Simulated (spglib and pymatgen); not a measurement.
```yaml
crystal:
  lattice:
    - [6.01343, 0.00000, 0.00000]
    - [-3.00671, 5.20778, 0.00000]
    - [0.00000, 0.00000, 3.17153]
  atoms:
    - { symbol: Nb, position: [0.40935, 0.40935, 0.50000] }
    - { symbol: Nb, position: [0.00000, 0.59065, 0.50000] }
    - { symbol: Nb, position: [0.59065, 0.00000, 0.50000] }
    - { symbol: Fe, position: [0.75937, 0.75937, 0.00000] }
    - { symbol: Fe, position: [0.00000, 0.24063, 0.00000] }
    - { symbol: Fe, position: [0.24063, 0.00000, 0.00000] }
    - { symbol: B, position: [0.66667, 0.33333, 0.00000] }
    - { symbol: B, position: [0.33333, 0.66667, 0.00000] }
    - { symbol: B, position: [0.00000, 0.00000, 0.50000] }
```

Q: Give the reciprocal lattice vectors (with 2π) and the volume of the Brillouin zone.

A: rows in 1/Å:
```
1.0449  0.6032  0.0000
0.0000  1.2065  0.0000
0.0000  0.0000  1.9811
```

Zone volume 2.497 Å⁻³.

Q: How many irreducible k-points remain of a Γ-centred 6×6×8 mesh, with time reversal?

A: 35 of 288.

The structure is the DFT-relaxed one (GGA, GGA+U or r2SCAN) of Materials Project entry mp-1080817. Worked out with spglib and pymatgen to 0.01 Å.
